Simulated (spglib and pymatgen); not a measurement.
Space group I4₁/amd, origin choice 1 (No. 141); a = 5.8574 Å, b = 5.8574 Å, c = 11.8086 Å, α = 90.00°, β = 90.00°, γ = 90.00°

| atom | site | symmetry | x | y | z |
|---|---|---|---|---|---|
| Li | 4b | -4m2 | 0.0000 | 0.0000 | 0.5000 |
| Nd | 4a | -4m2 | 0.0000 | 0.0000 | 0.0000 |
| Se | 8e | 2mm. | 0.0000 | 0.0000 | 0.2497 |

In the conventional cell, repeated periodically, the Se atom at (0.0000, 0.0000, 0.2497) of the first cell is replaced by Sc; no atom relaxes.

Which space group has the crystal after this change?

Orthorhombic, point group mm2 (order 4, from 16), Pearson symbol oP16. Sites in one of the equivalent settings:

Space group Pmm2 (No. 25); a = b = 5.857 Å, c = 11.809 Å, α = β = γ = 90.00°

| atom | site | symmetry | x | y | z |
|---|---|---|---|---|---|
| Li | 1d | mm2 | 0.5000 | 0.5000 | 0.0000 |
| Li | 1c | mm2 | 0.5000 | 0.0000 | 0.2500 |
| Nd | 1a | mm2 | 0.0000 | 0.0000 | 0.0000 |
| Nd | 1b | mm2 | 0.0000 | 0.5000 | 0.2500 |
| Se | 1d | mm2 | 0.5000 | 0.5000 | 0.2503 |
| Se | 1b | mm2 | 0.0000 | 0.5000 | 0.0003 |
| Se | 1b | mm2 | 0.0000 | 0.5000 | 0.4997 |
| Sc | 1a | mm2 | 0.0000 | 0.0000 | 0.2497 |
| Li | 1a | mm2 | 0.0000 | 0.0000 | 0.5000 |
| Li | 1b | mm2 | 0.0000 | 0.5000 | 0.7500 |
| Nd | 1d | mm2 | 0.5000 | 0.5000 | 0.5000 |
| Nd | 1c | mm2 | 0.5000 | 0.0000 | 0.7500 |
| Se | 1a | mm2 | 0.0000 | 0.0000 | 0.7503 |
| Se | 1c | mm2 | 0.5000 | 0.0000 | 0.5003 |
| Se | 1c | mm2 | 0.5000 | 0.0000 | 0.9997 |
| Se | 1d | mm2 | 0.5000 | 0.5000 | 0.7497 |

Structure: Materials Project mp-37605, relaxed with DFT. Analysis: spglib and pymatgen, 0.01 Å.
